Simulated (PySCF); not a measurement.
Level of theory: PBE0-D3(BJ)/def2-TZVP (PySCF). Isolated molecules, 0 K electronic values unless said otherwise. 

Reference species (SMILES): `[AlH2]` (neutral, multiplicity 2).

```yaml
dipole_moment: 0.43 D
```

Changed species: `[AlH][I]` (radical fragment; the reference has radical fragment).

Give the shifts of the dipole moment.

the dipole moment rises by 0.91 D, to 1.34 D.
